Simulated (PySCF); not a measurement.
Gas-phase reaction: 2 AlH2Cl + AlCl2 = 3 Al + 4 HCl

Computed with PySCF and rigid-rotor harmonic-oscillator thermochemistry at 1 bar. † marks an energy on the PBE0/def2-TZVP geometry and frequencies. Open shells (unrestricted): AlCl2 (multiplicity 2), Al (multiplicity 2); the rest are closed-shell singlets. Spin-orbit splitting is ignored; it lowers the true energy and changes the entropy of Al. B3LYP is the form with VWN-RPA correlation. AlH2Cl: computed as isolated molecules; such fragments, hydroxides, amides, oligomers or adducts are transient or little studied in the gas.

```
level              ΔH°(298 K), kJ
-----------------  --------------
B3LYP/def2-TZVP†             1063
HF/def2-TZVP†                   ?
PBE0/def2-SVP†                  ?
r2SCAN/def2-TZVP†            1150
LDA/def2-TZVP†               1151
```

Some entries are withheld; supply them.


- HF/def2-TZVP†, ΔH°(298 K), kJ: 1007
- PBE0/def2-SVP†, ΔH°(298 K), kJ: 1106
